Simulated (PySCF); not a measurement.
Gas-phase reaction: 4 Sn(CH₃)₄ + C₄H₈ (cyclic) ⇌ 4 SnH₂ + 4 CH₃C(CH₃)₂CH₃

Method: PySCF energies plus ideal-gas RRHO corrections (1 bar). † marks an energy on the PBE0/def2-TZVP geometry and frequencies; other levels use their own. CCSD(T) freezes the core. All species are closed-shell singlets. Sn: scalar-relativistic def2 core potential, no spin-orbit coupling. SnH₂: computed as isolated molecules; such fragments, hydroxides, amides, oligomers or adducts are transient or little studied in the gas. CCSD(T) isn't extrapolated to the basis-set limit. The harmonic model lacks anharmonicity and excited electronic states, which grow with temperature; levels with a mode under 35 cm⁻¹ are left out. Internal rotation in Sn(CH₃)₄, CH₃C(CH₃)₂CH₃ is treated as a harmonic vibration of one conformer, which makes the entropy rough.

ΔH° and ΔS° at 298 K: BLYP/def2-TZVP† 229 kJ, 233 J/K; CCSD(T)/def2-SVP† 100 kJ, 233 J/K; PBE/def2-SVP 177 kJ, 210 J/K; PBE0/def2-SVP† 192 kJ, 233 J/K; r2SCAN/def2-TZVP† 337 kJ, 233 J/K; ωB97M-V/def2-TZVP† 310 kJ, 233 J/K.

Problem. With the heat capacities included, give log10 K (1 bar) at 500, 1200, 1800, 2000, 2500 K from BLYP/def2-TZVP†, CCSD(T)/def2-SVP†, PBE/def2-SVP, PBE0/def2-SVP†, r2SCAN/def2-TZVP†, ωB97M-V/def2-TZVP†.

Solution. 
```tsv
T (K)	BLYP/def2-TZVP†	CCSD(T)/def2-SVP†	PBE/def2-SVP	PBE0/def2-SVP†	r2SCAN/def2-TZVP†	ωB97M-V/def2-TZVP†
500	-12.3	1.2	-8.1	-8.4	-23.6	-20.8
1200	-0.4	5.2	0.6	1.2	-5.1	-3.9
1800	1.9	5.7	2.2	3.0	-1.2	-0.4
2000	2.4	5.7	2.5	3.3	-0.5	0.3
2500	3.1	5.8	2.9	3.8	0.8	1.4
```
